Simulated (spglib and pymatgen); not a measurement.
The cell below is in an arbitrary setting: basis, origin, orientation and order of atoms are not standard.

```xyz
12
Lattice="0.0000 0.0000 -7.8489 0.0000 3.9244 3.9244 7.8489 0.0000 0.0000" Properties=species:S:1:pos:R:3 pbc="T T T"
Al     1.4203     2.1824    -4.9275
Al     7.3069     0.2202    -1.0031
Al     5.3447     0.2202    -2.9653
Al     5.3447     2.1824    -1.0031
Al     7.3069     2.1824    -2.9653
Al     3.3825     2.1824     0.9591
Al     1.4203     0.2202    -6.8897
Al     3.3825     0.2202    -4.9275
Y      2.4014     1.2013    -1.9842
Y      0.4391     3.1635    -0.0220
Y      6.3258     1.2013    -5.9086
Y      4.3636     3.1635    -3.9464
```

**Question.** Determine the space group and list the independent atoms.

**Answer.** Cubic, point group m-3m, Pearson symbol cF24, cubic Laves (MgCu2 type) structure; the primitive cell holds 6 atoms. Sites, in one of the equivalent choices of origin:

Space group Fd-3m, origin choice 1 (No. 227); a = b = c = 7.8489 Å, α = β = γ = 90.00°

```csv
atom,site,symmetry,x,y,z
Y,8b,-43m,0.5000,0.5000,0.5000
Al,16c,.-3m,0.1250,0.1250,0.1250
```

Coordinates from mp-2322 of the Materials Project (computed, not measured). By spglib and pymatgen, symprec 0.01 Å.
